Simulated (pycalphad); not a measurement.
Source of the numbers: pycalphad with the COST 507 light-alloy database (1999); pressure 1 atm. The database dates from 1999; later assessments differ in places, in temperatures and in the compounds included. Not assessed as a whole: an extrapolation from subsystems, which can miss ternary compounds. Kinetics are ignored, which matters at the lower temperatures.

Task: How does the equilibrium phase assembly of Al-5.055Mg-0.6641Li-8.766Cu (wt.%) change on cooling from 827 °C to 87 °C?

Result: 
| T (°C) | phases above | phases below |
|---|---|---|
| 610.0 | liquid | fcc + liquid |
| 498.8 | fcc + liquid | fcc + liquid + SPHASE |
| 497.6 | fcc + liquid + SPHASE | fcc + SPHASE |
| 359.9 | fcc + SPHASE | ALCULI_T1 + fcc + SPHASE |
| 340.3 | ALCULI_T1 + fcc + SPHASE | ALCULI_T1 + ALCULI_T2 + fcc + SPHASE |
| 338.9 | ALCULI_T1 + ALCULI_T2 + fcc + SPHASE | ALCULI_T2 + fcc + SPHASE |
| 275.2 | ALCULI_T2 + fcc + SPHASE | ALCULI_T2 + fcc + SPHASE + TAU |
Changes were sought between steps of 20 K, so a narrower field can be missed.

Database names, with the compositions (at.%) that they take in these runs: SPHASE: Al 50 Mg 25 Cu 25; ALCULI_T1: Al 50 Li 25 Cu 25; ALCULI_T2: Al 57 Li 32 Cu 11; TAU: Al 49-51 Mg 39 Cu 10.
